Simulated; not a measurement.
DFT, PBE, plane waves, the program's default PAW files: Cu4SnP10, atoms displaced (from the phase in space group 160, mp-34126) (P10Cu4Sn), 15 atoms. Basis and mesh were picked for this test and aren't claimed converged.

- cell = 7.24, 7.24, 7.24 Å; 60.1, 60.1, 60.1°
- distance to the nearest atom = 2.10 to 2.68 Å
- task = single point
- k mesh = 4×4×4
- hamiltonian.xc = pbe
- kind of files = paw
- scf.occupations.method = fermi_dirac
- scf.occupations.width = 0.05 eV
- output.forces = true
- binding of workers (--pin) = off
- k-point pools (--kpoint-pools) = 1
- memory maximum (--max-ram) = 8GiB
- accuracy = medium (default)
- basis.precision = auto (default)
- basis.xc_grid = 2 (default)
- scf.mixing.algorithm = auto (default)
- scf.mixing.preconditioner = auto (default)
- scf.convergence.dr2_threshold = 2.69506e-07 (default)
- scf.lower_state_search = light (default)
- k-points after symmetry = 36
- bands at the start = 85
- electrons = 140
- plane waves at Γ = 5209
- cutoff (eV) = 420
- FFT grid = 50×50×50
- symmetry operations = 1

One run each.

All on 4 threads. Base settings, kept where nothing else is said: scf.eigensolver.kind = auto (default), scf.eigensolver.mixed_precision = false (default), scf.eigensolver.cushion = auto (default), scf.eigensolver.full_accuracy = false (default), scf.algorithm = auto (default) (scf.eigensolver.max_subspace_factor, scf.eigensolver.real_solve not set). The settings tried:
- scf.algorithm = direct_min
- scf.algorithm = density_mixing
- scf.eigensolver.full_accuracy = true
- scf.eigensolver.kind = davidson, scf.eigensolver.mixed_precision = true
- scf.eigensolver.kind = davidson, scf.eigensolver.cushion = true
- the base settings
- scf.eigensolver.kind = davidson, scf.eigensolver.max_subspace_factor = 6
- scf.eigensolver.kind = davidson
- scf.eigensolver.mixed_precision = true
- scf.eigensolver.real_solve = false
- scf.eigensolver.kind = davidson, scf.eigensolver.max_subspace_factor = 2

**Question.** Predict which of these converge in the fewest applications of H to a band.

**Answer.** Fewest applications of H to a band, with those close behind: scf.eigensolver.real_solve = false (60495); the base settings (60560); scf.algorithm = density_mixing (60560). Most among those that reach the base run's result: scf.algorithm = direct_min (160827); scf.eigensolver.full_accuracy = true (153849). All converged.

```json
[
 {"setting": "scf.eigensolver.real_solve = false", "applications of H to a band": "60495", "SCF iterations (all cycles of the run, searches included)": "9", "end": "converged"},
 {"setting": "the base settings", "applications of H to a band": "60560", "SCF iterations (all cycles of the run, searches included)": "9", "end": "converged"},
 {"setting": "scf.algorithm = density_mixing", "applications of H to a band": "60560", "SCF iterations (all cycles of the run, searches included)": "9", "end": "converged"},
 {"setting": "scf.eigensolver.kind = davidson, scf.eigensolver.max_subspace_factor = 6", "applications of H to a band": "82994", "SCF iterations (all cycles of the run, searches included)": "9", "end": "converged"},
 {"setting": "scf.eigensolver.kind = davidson", "applications of H to a band": "85020", "SCF iterations (all cycles of the run, searches included)": "9", "end": "converged"},
 {"setting": "scf.eigensolver.kind = davidson, scf.eigensolver.mixed_precision = true", "applications of H to a band": "85737", "SCF iterations (all cycles of the run, searches included)": "9", "end": "converged"},
 {"setting": "scf.eigensolver.mixed_precision = true", "applications of H to a band": "85737", "SCF iterations (all cycles of the run, searches included)": "9", "end": "converged"},
 {"setting": "scf.eigensolver.kind = davidson, scf.eigensolver.cushion = true", "applications of H to a band": "90284", "SCF iterations (all cycles of the run, searches included)": "9", "end": "converged"},
 {"setting": "scf.eigensolver.kind = davidson, scf.eigensolver.max_subspace_factor = 2", "applications of H to a band": "98266", "SCF iterations (all cycles of the run, searches included)": "10", "end": "converged"},
 {"setting": "scf.eigensolver.full_accuracy = true", "applications of H to a band": "153849", "SCF iterations (all cycles of the run, searches included)": "8", "end": "converged"},
 {"setting": "scf.algorithm = direct_min", "applications of H to a band": "160827", "SCF iterations (all cycles of the run, searches included)": "6", "end": "converged"}
]
```

An iteration's cost differs between solvers, so these counts don't give the time.

Keys are those of the program.
